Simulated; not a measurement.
# Structural relaxation of ThTl (Pbcm) (96 atoms)

How does ThTl (Pbcm) (96 atoms) relax, and what do bonds and levels look like afterwards?

Main program and level: unnamed code; Kohn-Sham DFT, RPBE, PAW (set soft_2), plane waves.

## (1) Starting point

The cell holds 96 atoms: 48 Th and 48 Tl. Cell: a = 10.770 Å, b = 19.864 Å, c = 13.108 Å, α = 90.0°, β = 90.0°, γ = 90.0°. It derives from ThTl (Pbcm), repeated 1×2×2. ThTl, space group Pbcm, structure from the Crystallography Open Database, 1 x 2 x 2 conventional cells; every coordinate displaced by a Gaussian of 0.01 Å.

Limits known from the start: Spin–orbit coupling is left out, which matters for the levels of the heavy elements.

## (2) Single point at the start

A single point comes first, to see the forces before anything moves.

input.yaml

```yaml
crystal:
  lattice:
    - [10.77, 0.0, 0.0]
    - [0.0, 19.864, 0.0]
    - [0.0, 0.0, 13.108]
  atoms:
    - { symbol: Th, position: [0.88686, 0.23104, 0.12403] }
    - { symbol: Th, position: [0.11392, 0.26875, 0.37485] }
    - { symbol: Th, position: [0.11222, 0.48111, 0.12527] }
    - { symbol: Th, position: [0.88534, 0.01828, 0.3746] }
    - { symbol: Th, position: [0.31074, 0.18503, 0.12444] }
    - { symbol: Th, position: [0.68772, 0.31466, 0.37522] }
    - { symbol: Th, position: [0.6879, 0.43551, 0.12481] }
    - { symbol: Th, position: [0.31214, 0.06493, 0.37493] }
    - { symbol: Th, position: [0.61219, 0.12541, 0.99932] }
    - { symbol: Th, position: [0.39004, 0.37533, 0.2505] }
    - { symbol: Th, position: [0.38918, 0.37437, 0.00096] }
    - { symbol: Th, position: [0.60966, 0.1251, 0.25003] }
    - { symbol: Tl, position: [0.85291, 0.06581, 0.12437] }
    - { symbol: Tl, position: [0.14821, 0.43511, 0.37542] }
    - { symbol: Tl, position: [0.14767, 0.31624, 0.12593] }
    - { symbol: Tl, position: [0.85224, 0.1846, 0.37457] }
    - { symbol: Tl, position: [0.07487, 0.12428, 0.0001] }
    - { symbol: Tl, position: [0.92531, 0.37526, 0.25031] }
    - { symbol: Tl, position: [0.9258, 0.37403, 0.00109] }
    - { symbol: Tl, position: [0.07445, 0.12505, 0.24903] }
    - { symbol: Tl, position: [0.40722, 0.02137, 0.12466] }
    - { symbol: Tl, position: [0.59204, 0.47913, 0.37566] }
    - { symbol: Tl, position: [0.59074, 0.27179, 0.12516] }
    - { symbol: Tl, position: [0.40837, 0.22826, 0.37489] }
    - { symbol: Th, position: [0.88644, 0.2319, 0.62599] }
    - { symbol: Th, position: [0.11224, 0.26899, 0.87358] }
    - { symbol: Th, position: [0.11383, 0.48146, 0.62597] }
    - { symbol: Th, position: [0.88844, 0.0188, 0.8752] }
    - { symbol: Th, position: [0.31152, 0.1848, 0.62549] }
    - { symbol: Th, position: [0.68664, 0.31423, 0.87549] }
    - { symbol: Th, position: [0.68904, 0.43606, 0.625] }
    - { symbol: Th, position: [0.3118, 0.06474, 0.87637] }
    - { symbol: Th, position: [0.61066, 0.12517, 0.50101] }
    - { symbol: Th, position: [0.3891, 0.3741, 0.74987] }
    - { symbol: Th, position: [0.38932, 0.37573, 0.49874] }
    - { symbol: Th, position: [0.60969, 0.12413, 0.7503] }
    - { symbol: Tl, position: [0.85225, 0.06532, 0.62492] }
    - { symbol: Tl, position: [0.14636, 0.43428, 0.87526] }
    - { symbol: Tl, position: [0.14621, 0.3143, 0.62683] }
    - { symbol: Tl, position: [0.85331, 0.18394, 0.87446] }
    - { symbol: Tl, position: [0.0746, 0.12559, 0.50037] }
    - { symbol: Tl, position: [0.9271, 0.3753, 0.74957] }
    - { symbol: Tl, position: [0.92722, 0.37476, 0.49933] }
    - { symbol: Tl, position: [0.07247, 0.12425, 0.75038] }
    - { symbol: Tl, position: [0.40892, 0.02064, 0.62483] }
    - { symbol: Tl, position: [0.59126, 0.47846, 0.87471] }
    - { symbol: Tl, position: [0.59085, 0.27204, 0.62477] }
    - { symbol: Tl, position: [0.40967, 0.22853, 0.87546] }
    - { symbol: Th, position: [0.88617, 0.7314, 0.1241] }
    - { symbol: Th, position: [0.11176, 0.76842, 0.3744] }
    - { symbol: Th, position: [0.1132, 0.98201, 0.12564] }
    - { symbol: Th, position: [0.88675, 0.51822, 0.37458] }
    - { symbol: Th, position: [0.31217, 0.68488, 0.12628] }
    - { symbol: Th, position: [0.68748, 0.8143, 0.37607] }
    - { symbol: Th, position: [0.68839, 0.9352, 0.12495] }
    - { symbol: Th, position: [0.31352, 0.56492, 0.37608] }
    - { symbol: Th, position: [0.61004, 0.62485, 0.99977] }
    - { symbol: Th, position: [0.39075, 0.87525, 0.24919] }
    - { symbol: Th, position: [0.39076, 0.8756, 0.99953] }
    - { symbol: Th, position: [0.61153, 0.62576, 0.24879] }
    - { symbol: Tl, position: [0.85254, 0.56523, 0.12619] }
    - { symbol: Tl, position: [0.14564, 0.93465, 0.37582] }
    - { symbol: Tl, position: [0.14656, 0.81477, 0.12437] }
    - { symbol: Tl, position: [0.85364, 0.68326, 0.375] }
    - { symbol: Tl, position: [0.07273, 0.62495, 0.00071] }
    - { symbol: Tl, position: [0.92721, 0.8744, 0.25057] }
    - { symbol: Tl, position: [0.92542, 0.87516, 0.00092] }
    - { symbol: Tl, position: [0.07337, 0.62479, 0.25012] }
    - { symbol: Tl, position: [0.4099, 0.52129, 0.12496] }
    - { symbol: Tl, position: [0.58898, 0.97914, 0.37528] }
    - { symbol: Tl, position: [0.59098, 0.77145, 0.12605] }
    - { symbol: Tl, position: [0.40894, 0.72917, 0.3753] }
    - { symbol: Th, position: [0.88871, 0.73141, 0.62402] }
    - { symbol: Th, position: [0.11178, 0.76861, 0.87435] }
    - { symbol: Th, position: [0.11442, 0.98193, 0.62575] }
    - { symbol: Th, position: [0.88688, 0.5187, 0.87521] }
    - { symbol: Th, position: [0.31031, 0.68538, 0.62573] }
    - { symbol: Th, position: [0.68874, 0.81393, 0.87467] }
    [... 12 atom lines left out ...]
    - { symbol: Tl, position: [0.9273, 0.87533, 0.49937] }
    - { symbol: Tl, position: [0.0738, 0.62513, 0.74978] }
    - { symbol: Tl, position: [0.4088, 0.52203, 0.62417] }
    - { symbol: Tl, position: [0.591, 0.97841, 0.87588] }
    - { symbol: Tl, position: [0.59103, 0.77147, 0.62641] }
    - { symbol: Tl, position: [0.40969, 0.72814, 0.87592] }
kpoints:
  mp_grid: { grid: [2, 1, 2] }
hamiltonian:
  xc: rpbe
scf:
  occupations: { method: cold, width: 0.15 }
output:
  forces: true
  stress: true
  populations: true
  dos:
    method: { smearing: { sigma: 0.1 } }
    de: 0.1
    projected: { site_lists: { Th: [Th], Tl: [Tl] } }
  eigenvalues: true
```

Command:

```
dft run input.yaml --threads 5 --pin off --max-ram 81920MiB --backend cuda --events-out ev --progress --plain --runs-dir out
```

Numbers of over 12 decimals in the logs are rounded to 6 here.

The program printed:

```text
Th: projections on atomic orbitals take those of the free atom [Xe 4f14 5d10] 5f0 6s2 6p6 6d2 7s2, of charge +0.00 (hamiltonian.pseudopotentials.projection_atoms); the dataset's partial waves leave at most 9.8e-5 of an orbital's norm unspanned inside its sphere
Engine: dft, x86_64-unknown-linux-gnu
Pseudopotentials: kind: paw
Pseudopotential: Th, paw, valence charge 12, recommended cutoff 420 eV (normal), Th.paw
Pseudopotential: Tl, paw, valence charge 13, recommended cutoff 420 eV (normal), Tl.paw
Functional definition: RPBE
  parameter kappa = 0.804
  parameter beta = 0.066725
  exchange = rpbe_x(kappa = kappa, mu = beta*pi^2/3)
  correlation = pbe_c(beta = beta)
device memory: the entry about to start is reckoned to put 43.6 GiB on a device that reports 78.0 GiB free
GPU FFT provider: cuFFT
GPU libraries: cuBLAS 13.8.2, cuFFT 12.4.0, cuSOLVER 12.3.4
Crystal: 96 atoms, lattice volume = 2804.264 Å³
Basis set: ecut = 420 eV, 54771 PW (Γ), exchange–correlation on 144×270×180 points (8 copies of the dense FFT grid, shifted against one another)
Bands: 720, of which v1, the nominal top of the filled ones, is band 600 counted from 1 (599 counted from 0)
Symmetry: 1 space group operations
Space group: P1 (ITA 1), of the structure as read, at distance tolerance 1.4e-4 Å
k-points: 4
Non-local potential: Th, projectors of the file, l = 0: 3, l = 1: 2, l = 2: 2, l = 3: 3
Non-local potential: Tl, projectors of the file, l = 0: 2, l = 1: 2, l = 2: 2, l = 3: 1
PAW form: soft (Blöchl's): semilocal exchange-correlation on the pseudo side does not see the compensation charge
PAW frozen core: Th, regenerated for the run's functional, and the local potential with it (the file was generated under x = pbe(κ = 0.804, μ = 0.219515), c = pbe(β = 0.066725))
PAW frozen core: Tl, regenerated for the run's functional, and the local potential with it (the file was generated under x = pbe(κ = 0.804, μ = 0.219515), c = pbe(β = 0.066725))
PAW one-centre angular grid: Th, 590 points (default); XC on 64 Gauss nodes
PAW one-centre angular grid: Tl, 590 points (default); XC on 64 Gauss nodes
Initial density: superposition of atomic densities (neutral atoms: chi_scale 0, normalization atom), corrected by the library's trained network
Initial wavefunctions: pseudopotential atomic-orbital guess
GPU buffer pool allocated for 874800 grid points (all kernels)
GPU transforms: local potential and band sums: pruned to the plane-wave sphere, on 72×135×90
Functional: x = rpbe, c = pbe(β = 0.066725)
SCF iter   1: F=—  HF=-1186132.088419 eV  |F-HF|=—  |Δ(HF+E_count)|=         —  Δρ=4.86e-3  dr2=3.49e0  ethr=1.77e-3  ⟨swp⟩=4.8  Hψ=11917  notcnv=0
preconditioner: auto → Kerker (q_TF=auto, 2.368 Å⁻¹)  [metal: Δε(μ)=0.005 eV  Ē_g=11.418 eV  σ=0.150 eV  W_gap=0.02  n_scr=622 (ndim 8)  ℏωp=23.3 eV  f_vac=0.000  D(μ)=93.19/eV (n_scr^D=700)]
SCF iter   2: F=—  HF=-1186131.939227 eV  |F-HF|=—  |Δ(HF+E_count)|=   1.49e-1  S|Δr|=    0.00e0  Δρ=2.69e-3  dr2=6.40e-1  ethr=2.91e-4  ⟨swp⟩=1.2  Hψ=3313  notcnv=0  defer=11
SCF iter   3: F=—  HF=-1186131.917272 eV  |F-HF|=—  |Δ(HF+E_count)|=   2.20e-2  S|Δr|=    0.00e0  Δρ=7.47e-4  dr2=4.33e-2  ethr=5.34e-5  ⟨swp⟩=2.0  Hψ=3016  notcnv=0  defer=11
SCF iter   4: F=—  HF=-1186131.915705 eV  |F-HF|=—  |Δ(HF+E_count)|=   1.57e-3  S|Δr|=    0.00e0  Δρ=2.03e-4  dr2=3.09e-3  ethr=3.61e-6  ⟨swp⟩=2.0  Hψ=3130  notcnv=0  defer=11
SCF iter   5: F=—  HF=-1186131.915074 eV  |F-HF|=—  |Δ(HF+E_count)|=   6.31e-4  S|Δr|=    0.00e0  Δρ=7.26e-5  dr2=5.03e-4  ethr=2.58e-7  ⟨swp⟩=2.2  Hψ=5076  notcnv=0  defer=11
SCF iter   6: F=—  HF=-1186131.915046 eV  |F-HF|=—  |Δ(HF+E_count)|=   2.77e-5  S|Δr|=    0.00e0  Δρ=2.35e-5  dr2=5.42e-5  ethr=4.19e-8  ⟨swp⟩=2.0  Hψ=3082  notcnv=0  defer=11
SCF iter   7: F=—  HF=-1186131.915955 eV  |F-HF|=—  |Δ(HF+E_count)|=   9.09e-4  S|Δr|=    0.00e0  Δρ=1.01e-5  dr2=2.46e-5  ethr=4.51e-9  ⟨swp⟩=2.0  Hψ=3918  notcnv=0  defer=24
SCF iter   8: F=—  HF=-1186131.915954 eV  |F-HF|=—  |Δ(HF+E_count)|=   7.30e-7  S|Δr|=    0.00e0  Δρ=3.00e-6  dr2=1.12e-6  ethr=2.05e-9  ⟨swp⟩=2.0  Hψ=2644  notcnv=0  defer=24
SCF iter   9: F=-1186131.915954 eV  HF=-1186131.915954 eV  |F-HF|=5.94e-8  |Δ(HF+E_count)|=   3.56e-8  S|Δr|=    0.00e0  Δρ=8.38e-7  dr2=7.82e-8  ethr=8.33e-12  ⟨swp⟩=16.8  Hψ=13746  notcnv=0
SCF 1 converged in 9 iterations: F = -1186131.915954 eV  dr2 = 7.82e-8
  greatest PAW one-centre occupation: 0.978 electrons in one spin orbital (limit 2), on the Th atom at site 33 (counted from 0), in its partial waves of l = 0
SCF converged after 9 iterations
Stability not checked: this state was not tested for a lower state beside it, because cold or Methfessel-Paxton smearing, or corrected tetrahedra, fill the levels in a way that the test cannot read (fill_not_monotonic; see scf.lower_state_search)
Free energy (F): -1186131.915954 eV
Harris-Foulkes:  -1186131.915954 eV  (|F-HF|=5.94e-8)
Internal energy: -1186131.976967 eV  (E = F + TS)
E sigma→0 (E₀):  -1186131.936292 eV
Entropy (-TS):   0.061013 eV (0.636 meV/atom)
Fermi energy:    13.953186 eV
Step filling:    the computed levels leave a gap of 0.0199 eV = 0.1 smearing widths at the electron count; against every level under it full and every level over it empty, smearing changes F+E_penalty+E_count by +87.469 meV and its σ→0 estimate by +67.131 meV
--- Per-component energies (eV) ---
  E_band       = 1418.653040
  E_kinetic    = 26899.863288
  E_local      = -58615.747383  (includes V_loc(G=0)·N_el)
  E_nonlocal   = 22682.948283
  E_hartree    = 20588.130955
  E_xc         = -29760.960177
  E_vxc        = -15322.320468  (∫ρ·V_xc dr)
  E_paw        = -1067831.980053  (= ΣΔE_a)
  E_vpaw       = -15402.351332  (= ΣTr[D̂ρ^β])
  E_aug_tail   = 0.001644  (compensation charges beyond the density's cutoff)
  E_ewald      = -100097.169202
  E_core_change = 2.935679  (= ΣΔE_core)
  E_smearing   = 0.061013  (= −TS)
  E_closure    = 0.000000  (closes the sum)
  Σ components = -1186131.915954   (vs F -1186131.915954, Δ=0.00e0)
--- Forces (eV/Å), atoms counted from 1 ---
  atom   1  Th    -0.14390258     0.27706248     0.06368690
  atom   2  Th     0.10164017    -0.23374707     0.01140347
  atom   3  Th     0.24482005     0.29206340    -0.01665903
  atom   4  Th    -0.12718897    -0.13740521     0.00336461
  atom   5  Th     0.26860235    -0.10002159     0.01443564
  atom   6  Th    -0.16631783     0.18775475     0.00257758
  atom   7  Th    -0.17941340    -0.18893194     0.00562218
  atom   8  Th     0.10195689     0.13082730     0.00928134
  atom   9  Th    -0.29370554    -0.02927004     0.07157545
  atom  10  Th     0.21573874    -0.01111595    -0.00334351
  atom  11  Th     0.18504010     0.07395630    -0.09537869
  atom  12  Th    -0.16862251    -0.00272595    -0.02563583
  atom  13  Tl    -0.20146010    -0.26874940     0.06063585
  atom  14  Tl     0.09465270     0.20882601    -0.02659063
[...]
atom  95  Tl     0.07635266     0.44616042    -0.08795504
  atom  96  Tl    -0.14842684    -0.42342694    -0.01909427
  max |Σ_I F_I| component: 2.22e-5 eV/Å
--- Stress (GPa, compression-positive) ---
        4.937510      -0.003750      -0.002646
       -0.003750       4.356626      -0.007976
       -0.002646      -0.007976       3.198642
  P = ⅓ Tr σ = 4.1643 GPa (41.643 kbar)
--- Band table (eV) ---
  k-point 0: bands = ["-26.0866", "-26.0803", "-26.0801", "-26.0786", [... 704 levels ...], "15.4140", "15.4182", "15.4185", "15.4218", "15.4220", "15.4250", "15.4258", "15.4270", "15.4327", "15.4334", "15.4345", "15.4352"]
[...]
--- Löwdin populations: 96 sites ---
  site symbol       q [e]
     0     Th     11.6268
     1     Th     11.6241
     2     Th     11.6266
[...]
95     Tl     13.3829
  spilling = 0.001590 (of n_electrons = 1200.000000)
```

It took 12 s on 1 × NVIDIA H100 80GB HBM3 with 5 threads of AMD EPYC 7R13 (Zen 3), shared host; peak memory 6.1 GiB.

The column dr2 measures how far the density is from self-consistency, as an energy; F and HF (Harris–Foulkes) agree once it is small.

That memory is the host's; the program planned up to 43.6 GiB on the GPU.

The run gave:

* free energy: -1186131.9160 eV
* free energy per atom: -12355.5408 eV/atom
* SCF cycles: 9
* pressure: 4.164 GPa
* r.m.s. force component: 0.2018 eV/Å
* longest force: 0.595 eV/Å
* Fermi energy: 13.95 eV
* levels partly filled by over 2 per cent: 62
* spilling of the projection: 0.00159

The r.m.s. force component of 0.20 eV/Å and the pressure of 4.2 GPa set the starting point.

Length of the force by element:

| element | coordination | atoms | mean length of the force (eV/Å) | spread | least | most |
| --- | --- | --- | --- | --- | --- | --- |
| Th | all | 48 | 0.261 | 0.0841 | 0.0773 | 0.461 |
| Tl | all | 48 | 0.396 | 0.112 | 0.204 | 0.595 |

## (3) Relaxation

The atoms are relaxed in the fixed cell, aiming at the force tolerance of the input.

input.yaml, the sections that differ from step 2:

```yaml
output:
  forces: true
relax:
  f_tol: 0.05
  max_steps: 200
# crystal, kpoints, hamiltonian, scf: as in step 2
```

The program printed:

```text
[...]
GPU FFT provider: cuFFT
GPU libraries: cuBLAS 13.8.2, cuFFT 12.4.0, cuSOLVER 12.3.4
Crystal: 96 atoms, lattice volume = 2804.264 Å³
Basis set: ecut = 420 eV, 54771 PW (Γ), exchange–correlation on 144×270×180 points (8 copies of the dense FFT grid, shifted against one another)
Bands: 720, of which v1, the nominal top of the filled ones, is band 600 counted from 1 (599 counted from 0)
Symmetry: 1 space group operations
[...]
k-points: 4
[...]
GPU buffer pool allocated for 874800 grid points (all kernels)
[...]
SCF iter   1: F=—  HF=-1186132.088421 eV  |F-HF|=—  |Δ(HF+E_count)|=         —  Δρ=4.86e-3  dr2=3.49e0  ethr=1.77e-3  ⟨swp⟩=4.8  Hψ=11917  notcnv=0
[...]
SCF iter   6: F=-1186131.915914 eV  HF=-1186131.915954 eV  |F-HF|=4.05e-5  |Δ(HF+E_count)|=   1.37e-5  S|Δr|=    0.00e0  Δρ=2.35e-5  dr2=5.54e-5  ethr=5.21e-9  ⟨swp⟩=3.0  Hψ=8788  notcnv=0
SCF 1 converged in 6 iterations: F = -1186131.915914 eV  dr2 = 5.54e-5
[...]
relax step   1: F+E_penalty+E_count = -1186131.91591356 eV  Δ(F+E_penalty+E_count) = +0.000e0 eV  max|allowed force component| = 5.807e-1 eV/Å  Δτ_max = 0.0000 Å  (6 SCF iters, dr2 threshold 6.25e-5 eV, accepted)
[...]
relax step   2: F+E_penalty+E_count = -1186132.33879262 eV  Δ(F+E_penalty+E_count) = -4.229e-1 eV  max|allowed force component| = 5.152e-1 eV/Å  Δτ_max = 0.1505 Å  (8 SCF iters, dr2 threshold 2.11e-5 eV, accepted)
[...]
relax step   3: F+E_penalty+E_count = -1186132.93233111 eV  Δ(F+E_penalty+E_count) = -5.935e-1 eV  max|allowed force component| = 5.044e-2 eV/Å  Δτ_max = 0.0928 Å  (8 SCF iters, dr2 threshold 1.66e-5 eV, accepted)
[...]
relax step   4: F+E_penalty+E_count = -1186132.94921531 eV  Δ(F+E_penalty+E_count) = -1.688e-2 eV  max|allowed force component| = 1.007e-2 eV/Å  Δτ_max = 0.0290 Å  (8 SCF iters, accepted)
[...]
NSCF: frozen V_eff on 4 k-points
the band table was solved once a step of the walk had ended and its energy, with any forces and stress, was formed, with the checks that follow a solve (16178 applications of the Hamiltonian). They found nothing against the state; the energy, forces and stress were not computed again (output.eigenvalues in the input reference)
SCF converged after 8 iterations
[...]
Free energy (F): -1186132.949215 eV
[...]
Internal energy: -1186132.954791 eV  (E = F + TS)
E sigma→0 (E₀):  -1186132.951074 eV
Entropy (-TS):   0.005575 eV (0.058 meV/atom)
Fermi energy:    13.938127 eV
[...]
--- Forces (eV/Å), atoms counted from 1 ---
  atom   1  Th     0.00528685     0.00047521    -0.00099338
  atom   2  Th    -0.00638751    -0.00025781    -0.00050983
  atom   3  Th    -0.00550234     0.00083670     0.00045094
  atom   4  Th     0.00504699    -0.00121570     0.00082875
  atom   5  Th     0.00728019     0.00633282     0.00124663
  atom   6  Th    -0.00699315    -0.00738896    -0.00012685
  atom   7  Th    -0.00810527     0.00621716     0.00072037
  atom   8  Th     0.00841379    -0.00637853    -0.00030701
  atom   9  Th    -0.00584529     0.00119072    -0.00026810
  atom  10  Th     0.00480515    -0.00077346     0.00029129
  atom  11  Th     0.00559280    -0.00100927    -0.00024733
  atom  12  Th    -0.00481856     0.00013170     0.00044030
  atom  13  Tl     0.00277653     0.00231856    -0.00020630
  atom  14  Tl    -0.00291686    -0.00187012     0.00040598
[...]
atom  95  Tl    -0.00487027    -0.00365049    -0.00077919
  atom  96  Tl     0.00558153     0.00392667     0.00053590
  max |Σ_I F_I| component: 6.00e-6 eV/Å
--- Band table (eV) ---
[...]
--- Relaxed structure (4 steps of the walk, 4 accepted, 0 SCFs on fresh bases) ---
  F+E_penalty+E_count = -1186132.94921531 eV   max|allowed force component| = 1.007e-2 eV/Å
  atoms:
    - { symbol: Th, position: [0.885680, 0.230049, 0.125065] }
    - { symbol: Th, position: [0.114228, 0.269918, 0.375113] }
    - { symbol: Th, position: [0.114180, 0.480043, 0.125053] }
    - { symbol: Th, position: [0.885710, 0.019955, 0.375069] }
[...]
- { symbol: Tl, position: [0.404706, 0.723247, 0.875063] }
```

It took 20 s on 1 × NVIDIA H100 80GB HBM3 with 5 threads; peak memory 2.7 GiB.

That memory is the host's; the program planned up to 42.9 GiB on the GPU.

The steps of the relaxation:

| step | energy less that of the first step (eV) | largest force component (eV/Å) |
| --- | --- | --- |
| 1 | 0.0000 | 0.5807 |
| 2 | -0.4229 | 0.5152 |
| 3 | -1.0164 | 0.0504 |
| 4 | -1.0333 | 0.0101 |

The atoms that moved most (Å):

| atom | dx | dy | dz | length |
| --- | --- | --- | --- | --- |
| Tl89 | 0.160 | -0.011 | 0.002 | 0.161 |
| Tl44 | 0.141 | 0.015 | -0.004 | 0.142 |
| Th77 | 0.136 | 0.036 | -0.009 | 0.141 |
| Tl91 | -0.139 | -0.006 | 0.009 | 0.140 |
| Th5 | 0.133 | 0.043 | 0.007 | 0.140 |
| Tl66 | -0.139 | 0.012 | -0.006 | 0.139 |
| Tl43 | -0.139 | 0.004 | 0.010 | 0.139 |
| Tl42 | -0.138 | -0.006 | 0.007 | 0.138 |

The relaxation changed the energy by -10.8 meV/atom, and atoms moved by 0.092 Å r.m.s., 0.16 Å at most.

(Continued in part 2 of 2.)

[Logs are printed without paths, hosts, clocks, repeated set-up lines and the standing remarks that a program may print on its own settings, such as how far it seeks lower states.]

[Hosts, paths, dates, database ids (printed as entryN), source tags and the programs' standing remarks are cut or masked in the printed files.]
